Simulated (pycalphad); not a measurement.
Computed with pycalphad from the COST 507 light-alloy database (1999), at 1 atm. These are 1990s assessments: newer ones move some temperatures and phases. The system is extrapolated from its subsystems; higher-order compounds may be missing. Phase fractions are per mole of atoms. Kinetics are ignored, which matters at the lower temperatures.

Give the equilibrium state of Al-2.79Cu-2.21Mg-1.93Li (at.%) at 400 K.

fcc, fraction 0.869, with <0.01 Cu, 0.33 Mg, 0.39 Li at.%; SPHASE, fraction 0.077, with 25.0 Cu, 25.0 Mg, no Li at.%; ALCULI_T2, fraction 0.034, with 11.0 Cu, no Mg, 32.0 Li at.%; ALCULI_T1, fraction 0.019, with 25.0 Cu, no Mg, 25.0 Li at.%.

Give the equilibrium state of Al-2.79Cu-2.21Mg-1.93Li (at.%) at 825 K.

fcc, fraction 0.862, with 1.3 Cu, 1.6 Mg, 1.8 Li at.%; liquid, fraction 0.138, with 11.9 Cu, 5.8 Mg, 2.7 Li at.%.

Database names, with the compositions (at.%) that they take in these runs: SPHASE: Al 50 Cu 25 Mg 25; ALCULI_T1: Al 50 Cu 25 Li 25; ALCULI_T2: Al 57 Li 32 Cu 11. An entry "none" or "no" means that the model of the phase leaves that element out.
